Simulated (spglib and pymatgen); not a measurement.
Space group R3, hexagonal axes (No. 146); a = b = 13.4011 Å, c = 8.1579 Å, α = β = 90.00°, γ = 120.00°

| atom | site | symmetry | x | y | z |
|---|---|---|---|---|---|
| Ba | 9b | 1 | 0.2444 | 0.1237 | 0.1177 |
| Ir | 9b | 1 | 0.2730 | 0.3901 | 0.2284 |
| Ir | 9b | 1 | 0.0557 | 0.4506 | 0.1062 |
| O | 9b | 1 | 0.5448 | 0.0871 | 0.0971 |
| O | 9b | 1 | 0.1343 | 0.2187 | 0.5831 |
| O | 9b | 1 | 0.3078 | 0.3361 | 0.0207 |
| O | 9b | 1 | 0.2098 | 0.0788 | 0.4329 |
| O | 9b | 1 | 0.1214 | 0.2403 | 0.2377 |
| O | 9b | 1 | 0.3488 | 0.0073 | 0.2911 |

Question: List the strongest reflections for neutron radiation (λ = 1.5401 Å).

Answer: Simulated powder pattern, neutron, λ = 1.5401 Å (kinematic, ideal powder, no thermal factors, coherent scattering alone; the 30 strongest lines at most, above 1 %, up to 2θ = 90°):

```
2θ (°)  I/Imax (%)                       hkl
------  ----------  ------------------------
13.20          100                (1 1 -2 0)
13.25           66                (1 0 -1 1)
18.74           46                (0 2 -2 1)
29.81           33    (1 3 -4 1)+(4 -3 -1 1)
29.88           35    (3 -2 -1 2)+(1 2 -3 2)
38.02           21                (0 4 -4 2)
40.34           42                (3 3 -6 0)
40.50           48     (3 0 -3 3)+(0 3 -3 3)
42.78           15    (2 2 -4 3)+(4 -2 -2 3)
48.96           22     (2 5 -7 0)+(5 2 -7 0)
48.97           20    (7 -3 -4 1)+(4 3 -7 1)
49.10           34   (5 -1 -4 3)+(5 -4 -1 3)
49.21           22    (2 1 -3 4)+(3 -1 -2 4)
56.58           13    (8 -5 -3 1)+(7 0 -7 1)
58.38           23    (6 2 -8 1)+(8 -2 -6 1)
58.49           93     (0 6 -6 3)+(6 0 -6 3)
58.72           14                (2 0 -2 5)
60.18           16     (5 3 -8 2)+(0 7 -7 2)
60.25           16   (7 -2 -5 3)+(7 -5 -2 3)
68.58           27                (8 0 -8 2)
70.16           22    (8 1 -9 1)+(9 -1 -8 1)
70.20           20    (9 -2 -7 2)+(7 2 -9 2)
70.26           32    (8 -7 -1 3)+(7 1 -8 3)
70.35           13    (1 6 -7 4)+(7 -6 -1 4)
70.61           16    (1 1 -2 6)+(2 -1 -1 6)
73.45           15    (6 3 -9 3)+(9 -3 -6 3)
87.19           28               (6 6 -12 0)
87.62           33     (6 0 -6 6)+(0 6 -6 6)
88.71           13  (12 -7 -5 1)+(5 7 -12 1)
89.14           17     (5 2 -7 6)+(2 5 -7 6)
```

The structure is the DFT-relaxed one (GGA, GGA+U or r2SCAN) of Materials Project entry mp-674187. Worked out with spglib and pymatgen to 0.01 Å.
